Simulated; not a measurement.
A set of cells, compared by their density of states at the Fermi level.

Cell A: a slab of MoP (P-6m2) cut along (0001), 8 atoms, hexagonal cell of 3.24 Å (9.1 Å²), symmetry P3m1, 11.1 Å thick under 16 Å of vacuum, in-plane vectors held at the crystal's; planes from bottom to top: (P | Mo) × 4, its two faces unlike (dipole correction applied); all atoms within 0.5 Å of the crystal's sites, so no reconstruction; the host is a cell from a database of computed structures that this text hasn't matched to a measured one; spin state with PBE: run without spin, k-point mesh 11×11×1.
```
CELL_PARAMETERS angstrom
      3.24160     0.00000     0.00000
     -1.62080     2.80731     0.00000
      0.00000     0.00000    27.17906
ATOMIC_POSITIONS crystal
  Mo 0.00000 0.00000 0.35238
  P  0.33333 0.66667 0.29387
  Mo 0.00000 0.00000 0.47078
  P  0.33333 0.66667 0.41241
  Mo 0.00000 0.00000 0.58842
  P  0.33333 0.66667 0.53009
  Mo 0.00000 0.00000 0.70187
  P  0.33333 0.66667 0.65018
```

Cell B: a slab of MoP (P-6m2) cut along (0001), 14 atoms, hexagonal cell of 3.24 Å (9.1 Å²), symmetry P3m1, 20.7 Å thick under 16 Å of vacuum, in-plane vectors held at the crystal's; planes from bottom to top: (P | Mo) × 7, its two faces unlike (dipole correction applied); all atoms within 0.5 Å of the crystal's sites, so no reconstruction; the host is a cell from a database of computed structures that this text hasn't matched to a measured one; spin state with PBE: no moments, k-point mesh 11×11×1.
```
CELL_PARAMETERS angstrom
      3.24160     0.00000     0.00000
     -1.62080     2.80731     0.00000
      0.00000     0.00000    36.76112
ATOMIC_POSITIONS crystal
  Mo 0.00000 0.00000 0.26051
  P  0.33333 0.66667 0.21757
  Mo 0.00000 0.00000 0.34797
  P  0.33333 0.66667 0.30481
  Mo 0.00000 0.00000 0.43472
  P  0.33333 0.66667 0.39109
  Mo 0.00000 0.00000 0.52162
  P  0.33333 0.66667 0.47793
  Mo 0.00000 0.00000 0.60869
  P  0.33333 0.66667 0.56509
  Mo 0.00000 0.00000 0.69581
  P  0.33333 0.66667 0.65269
  Mo 0.00000 0.00000 0.77991
  P  0.33333 0.66667 0.74160
```

Cell C: MoP (P-6m2), 2 atoms in the cell, a perfect crystal on lattice vectors that match the other cells'; this is a cell from a database of computed structures that this text hasn't matched to a measured one; spin state with PBE: run without spin, k-point mesh 11×11×9 on the run's own vectors.

Computed with an electronic-structure code (plane waves, PAW), the program's default PAW set, cutoff 420 eV. The structures are at rest with PBE, within the held lattices. Neutral cells; Fermi-Dirac smearing of at most 0.05 eV in the solids, energies taken to zero width. The structures are the rest points that the relaxations reached, not proven lowest. No correction for cell size. The runs are scalar-relativistic, without spin-orbit coupling. A dispersion term ran beside these levels; it doesn't touch the electrons. Both spins, broadened by a Gaussian of 0.2 eV on the run's mesh.

Q: What does PBE give for the density of states at the Fermi level of each cell (states/eV per atom)?

A: 
| cell | PBE |
|---|---|
| A | 0.66 |
| B | 0.54 |
| C | 0.38 |

With PBE the value is lowest for C and highest for A.

The program is an electronic-structure code.
